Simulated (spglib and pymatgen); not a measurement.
# Ti3SnC2 structure problem

A powder of Ti3SnC2 is hexagonal.

Simulated powder pattern, Ag Kα, λ = 0.560885 Å (kinematic, ideal powder, no thermal factors, no anomalous dispersion; the 18 strongest lines at most, above 1 %, up to 2θ = 30°):

```tsv
2θ (°)	I/Imax (%)
3.44	21
6.88	8.4
10.33	6.2
11.84	19
11.96	7.9
12.33	18
12.92	4.2
13.71	100
13.79	21
14.66	9.2
15.74	6.2
16.93	4.2
18.22	16
20.58	25
23.96	18
24.81	17
24.86	21
27.62	4.3
```

Problem. What lattice and cell parameters give these lines?

Solution. Centring P, a = b = 3.1397 Å, c = 18.6831 Å, α = β = 90.00°, γ = 120.00°. Lines: 3.44° (0002), 6.88° (0004), 10.33° (0006), 11.84° (1 0 -1 0), 11.96° (1 0 -1 1), 12.33° (1 0 -1 2), 12.92° (1 0 -1 3), 13.71° (1 0 -1 4), 13.79° (0008), 14.66° (1 0 -1 5), 15.74° (1 0 -1 6), 16.93° (1 0 -1 7), 18.22° (1 0 -1 8), 20.58° (1 1 -2 0), 23.96° (1 0 -1 12), 24.81° (2 0 -2 4), 24.86° (1 1 -2 8), 27.62° (2 0 -2 8). The structure behind the pattern has space group P6₃/mmc (No. 194); the lines alone need not fix it.

Structure: Materials Project mp-21023, relaxed with DFT. (spglib and pymatgen; tolerance 0.01 Å.)
